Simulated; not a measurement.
This concerns the energy change on adding H to slab B from H2 (gas). Reaction: cell B + 1/2 H2 (gas) → cell A. The sign is products less reactants.

Cell A: a slab of TiN (rock salt, Fm-3m) cut along (100), 11 atoms, square cell of 3.00 Å (9.0 Å²), symmetry P4mm within 0.02 Å, 10.0 Å thick under 16 Å of vacuum, in-plane vectors held at the crystal's; planes from bottom to top: TiN × 4 | Ti | N | H, its two faces unlike (dipole correction applied); added, foreign or displaced atoms, above the top plane: H bound to 1 N at 1.05 Å; partly filled levels (a metallic host or states in the gap) with PBE; against B it holds H more, on a cell with two atoms a plane; spin state with PBE: run without spin, k-point mesh 10×10×1.
```
CELL_PARAMETERS angstrom
      3.00299     0.00000     0.00000
      0.00000     3.00299     0.00000
      0.00000     0.00000    25.51540
ATOMIC_POSITIONS crystal
  Ti 0.00000 0.00000 0.31570
  N  0.50000 0.50000 0.30869
  N  0.00000 0.00000 0.39470
  Ti 0.50000 0.50000 0.39366
  Ti 0.00000 0.00000 0.47823
  N  0.50000 0.50000 0.47807
  N  0.00000 0.00000 0.56037
  Ti 0.50000 0.50000 0.55940
  Ti 0.00000 0.00000 0.63924
  N  0.50000 0.50000 0.65859
  H  0.50000 0.50000 0.69961
```

Cell B: a slab of TiN (rock salt, Fm-3m) cut along (100), 10 atoms, square cell of 3.00 Å (9.0 Å²), symmetry P4/mmm within 0.02 Å, 8.6 Å thick under 16 Å of vacuum, in-plane vectors held at the crystal's; planes from bottom to top: TiN × 5; all atoms within 0.5 Å of the crystal's sites, in a cell too small to show a reconstruction; partly filled levels (a metallic host or states in the gap) with PBE; spin state with PBE: no moments, k-point mesh 10×10×1.
```yaml
crystal:
  lattice:
    - [3.00299, 0.00000, 0.00000]
    - [0.00000, 3.00299, 0.00000]
    - [0.00000, 0.00000, 24.49374]
  atoms:
    - { symbol: Ti, position: [0.00000, 0.00000, 0.33131] }
    - { symbol: N, position: [0.50000, 0.50000, 0.32400] }
    - { symbol: N, position: [0.00000, 0.00000, 0.41328] }
    - { symbol: Ti, position: [0.50000, 0.50000, 0.41311] }
    - { symbol: Ti, position: [0.00000, 0.00000, 0.50000] }
    - { symbol: N, position: [0.50000, 0.50000, 0.50000] }
    - { symbol: N, position: [0.00000, 0.00000, 0.58672] }
    - { symbol: Ti, position: [0.50000, 0.50000, 0.58689] }
    - { symbol: Ti, position: [0.00000, 0.00000, 0.66869] }
    - { symbol: N, position: [0.50000, 0.50000, 0.67600] }
```

Reference: an isolated H2 molecule (singlet) in a box of 11 × 11 × 13 Å.

Plane-wave PAW calculations with the program, its PAW set soft_1, cutoff 420 eV. The structures are at rest with PBE, within the held lattices. Neutral cells; Fermi-Dirac smearing of at most 0.05 eV in the solids, energies taken to zero width. A dispersion term (D3(BJ), or D4 for r2SCAN) was computed beside these levels and is taken off wherever the name lacks it. Static lattices, no vibrational contributions. No structure search was made; lower ones may exist. Values are for these cell sizes. Cell A has symmetry P4mm within 0.02 Å and got no random move, so less symmetric positions, which may lie lower, weren't tried.

**Question.** Estimate the value that PBE returns for this input.

**Answer.** 0.78 eV, for cell B + 1/2 H2 (gas) → cell A.
